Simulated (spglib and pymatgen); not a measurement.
# ZrOs$_{2}$ in P6₃/mmc

Space group P6₃/mmc (No. 194); a = 5.209 Å, b = 5.209 Å, c = 8.588 Å, α = 90.00°, β = 90.00°, γ = 120.00°

| atom | site | symmetry | x | y | z |
|---|---|---|---|---|---|
| Zr | 4f | 3m. | 0.3333 | 0.6667 | 0.0669 |
| Os | 6h | mm2 | 0.3449 | 0.1724 | 0.2500 |
| Os | 2a | -3m. | 0.0000 | 0.0000 | 0.0000 |

In the conventional cell, repeated periodically, the Zr atom at (0.3333, 0.6667, 0.0669) of the first cell is replaced by Sc; no atom relaxes.

Question: Which space group has the crystal after this change?

Answer: Trigonal, point group 3m (order 6, from 24), Pearson symbol hP12. Geometry alone; nothing is said of energy. Sites in one of the equivalent settings:

Space group P3m1 (No. 156); a = 5.2088 Å, b = 5.2088 Å, c = 8.5884 Å, α = 90.00°, β = 90.00°, γ = 120.00°

```csv
atom,site,symmetry,x,y,z
Sc,1b,3m.,0.3333,0.6667,0.0669
Zr,1c,3m.,0.6667,0.3333,0.9331
Zr,1c,3m.,0.6667,0.3333,0.5669
Zr,1b,3m.,0.3333,0.6667,0.4331
Os,3d,.m.,0.1724,0.3449,0.7500
Os,3d,.m.,0.3449,0.1724,0.2500
Os,1a,3m.,0.0000,0.0000,0.0000
Os,1a,3m.,0.0000,0.0000,0.5000
```

The structure is the DFT-relaxed one (GGA, GGA+U or r2SCAN) of Materials Project entry mp-570684. Worked out with spglib and pymatgen to 0.01 Å.
